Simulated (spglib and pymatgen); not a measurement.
NdTaTiO$_{6}$: orthorhombic, a = 11.1115 Å, b = 5.3874 Å, c = 7.5513 Å, α = 90.00°, β = 90.00°, γ = 90.00°.

Problem. Give the spacings of the planes (-1 -1 3) and (0 -2 3) and the angle between them.

Solution. d(-1 -1 3) = 2.234 Å, d(0 -2 3) = 1.839 Å, angle between normals 21.3°; both lie in the zone [332].

Problem. Give the spacings of the planes (-2 3 0) and (-1 1 1) and the angle between them.

Solution. d(-2 3 0) = 1.709 Å, d(-1 1 1) = 4.079 Å, angle between normals 33.5°; both lie in the zone [321].

Problem. Give the spacings of the planes (133) and (301) and the angle between them.

Solution. d(133) = 1.449 Å, d(301) = 3.325 Å, angle between normals 68.2°; both lie in the zone [3 8 -9].

Structure: Materials Project mp-1220116, relaxed with DFT. Worked out with spglib and pymatgen to 0.01 Å.
